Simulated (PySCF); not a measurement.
Gas-phase reaction: 4 N + C4H8 (isobutene) = 4 HCN + 2 H2

Method: PySCF energies plus ideal-gas RRHO corrections (1 bar). Table values come from the NASA 1993 polynomials. † marks an energy on the PBE0/def2-TZVP geometry and frequencies; other levels use their own. MP2 freezes the core. 6-31G* has spherical d functions here. Open shells (unrestricted): N (multiplicity 4); the rest are closed-shell singlets. B3LYP is the form with VWN-RPA correlation. MP2 isn't extrapolated to the basis-set limit; its ΔH°(298 K) is -1259.1 kJ in def2-SVP and -1364.2 kJ in def2-TZVPP. The harmonic model lacks anharmonicity and excited electronic states, which grow with temperature; levels with a mode under 35 cm⁻¹ are left out. Internal rotation in C4H8 (isobutene) is treated as a harmonic vibration of one conformer, which makes the entropy rough.

log10 K (1 bar standard state):

| T (K) | table | B3LYP/def2-TZVP† | HF/6-31G* | M06-2X/def2-TZVP† | MP2/def2-TZVPP† |
|---|---|---|---|---|---|
| 500 | 147.9 | 153.0 | 41.2 | 147.5 | 151.2 |
| 800 | 95.9 | 99.0 | 29.2 | 95.6 | 97.9 |
| 1000 | 78.5 | 81.0 | 25.1 | 78.2 | 80.1 |
| 1600 | 52.4 | 53.7 | 18.9 | 52.0 | 53.2 |
| 2500 | 36.4 | 37.1 | 14.8 | 36.0 | 36.7 |
Ten kJ in ΔG° is worth 1.04 decades in K at 500 K and 0.21 at 2500 K.
